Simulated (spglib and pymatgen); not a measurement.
## Ba$_{3}$Cr$_{2}$MoO$_{9}$ structure problem

```
CELL_PARAMETERS angstrom
      5.79719     0.00000     0.00000
     -2.89860     5.02051     0.00000
      0.00000     0.00000    14.24342
ATOMIC_POSITIONS crystal
  Ba 0.00000 0.00000 0.75000
  Ba 0.00000 0.00000 0.25000
  Ba 0.66667 0.33333 0.60220
  Ba 0.33333 0.66667 0.10220
  Ba 0.33333 0.66667 0.39780
  Ba 0.66667 0.33333 0.89780
  Cr 0.33333 0.66667 0.65930
  Cr 0.66667 0.33333 0.15930
  Cr 0.66667 0.33333 0.34070
  Cr 0.33333 0.66667 0.84070
  Mo 0.00000 0.00000 0.50000
  Mo 0.00000 0.00000 0.00000
  O  0.48465 0.96930 0.75000
  O  0.51535 0.48465 0.25000
  O  0.03070 0.51535 0.75000
  O  0.51535 0.03070 0.25000
  O  0.48465 0.51535 0.75000
  O  0.96930 0.48465 0.25000
  O  0.83955 0.67910 0.42170
  O  0.16045 0.83955 0.92170
  O  0.32090 0.16045 0.42170
  O  0.16045 0.32090 0.92170
  O  0.83955 0.16045 0.42170
  O  0.67910 0.83955 0.92170
  O  0.16045 0.32090 0.57830
  O  0.83955 0.16045 0.07830
  O  0.67910 0.83955 0.57830
  O  0.83955 0.67910 0.07830
  O  0.16045 0.83955 0.57830
  O  0.32090 0.16045 0.07830
```

Problem. Convert this structure to an XYZ file.

Solution. 
```xyz
30
Lattice="5.7972 0.0000 0.0000 -2.8986 5.0205 0.0000 0.0000 0.0000 14.2434" Properties=species:S:1:pos:R:3 pbc="T T T"
Ba     0.0000     0.0000    10.6826
Ba     0.0000     0.0000     3.5609
Ba     2.8986     1.6735     8.5774
Ba     0.0000     3.3470     1.4557
Ba     0.0000     3.3470     5.6660
Ba     2.8986     1.6735    12.7877
Cr     0.0000     3.3470     9.3907
Cr     2.8986     1.6735     2.2690
Cr     2.8986     1.6735     4.8527
Cr     0.0000     3.3470    11.9744
Mo     0.0000     0.0000     7.1217
Mo     0.0000     0.0000     0.0000
O      0.0000     4.8664    10.6826
O      1.5828     2.4332     3.5609
O     -1.3158     2.5873    10.6826
O      2.8986     0.1541     3.5609
O      1.3158     2.5873    10.6826
O      4.2144     2.4332     3.5609
O      2.8986     3.4094     6.0065
O     -1.5034     4.2150    13.1282
O      1.3952     0.8055     6.0065
O      0.0000     1.6111    13.1282
O      4.4020     0.8055     6.0065
O      1.5034     4.2150    13.1282
O      0.0000     1.6111     8.2370
O      4.4020     0.8055     1.1153
O      1.5034     4.2150     8.2370
O      2.8986     3.4094     1.1153
O     -1.5034     4.2150     8.2370
O      1.3952     0.8055     1.1153
```

Coordinates from mp-557755 of the Materials Project (computed, not measured). Worked out with spglib and pymatgen to 0.01 Å.
